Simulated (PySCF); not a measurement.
Gas-phase reaction: 2 AlCl₂F ⇌ AlCl₃ + AlCl + F₂

Energies from PySCF, thermal terms from the rigid-rotor harmonic-oscillator model, ideal gas at 1 bar. The comparison is the NASA 1993 polynomial table, which mixes measured and estimated data. After a fit of one offset per element over all species, the range-separated, M06-2X, PBE0/def2-QZVP and CCSD(T)/def2-TZVPP enthalpies, where run, lie to one side of the table for AlCl (-22 kJ/mol): a fault of the table's entry, another state or a shared error of the levels is possible; this was not checked at source. † marks an energy on the PBE0/def2-TZVP geometry and frequencies; other levels use their own. All species are closed-shell singlets. The harmonic model lacks anharmonicity and excited electronic states, which grow with temperature; levels with a mode under 35 cm⁻¹ are left out. The table's entry may be an old estimate for AlCl₂F, AlCl₃, AlCl (not checked at source).

```csv
level,"ΔH°(298 K), kJ",minus table,"ΔG°(2000 K), kJ"
table,945.5,-,709.1
BLYP/def2-TZVP†,880.5,-65.0,648.0
HF/def2-TZVP†,985.6,40.1,753.1
M06-2X/def2-TZVP†,951.0,5.5,718.5
PBE0/def2-TZVP,922.7,-22.8,690.2
r2SCAN/def2-TZVP†,951.4,5.9,718.9
ωB97M-V/def2-TZVP†,926.6,-18.9,694.1
ωB97X-V/def2-TZVP†,939.4,-6.1,706.9
```
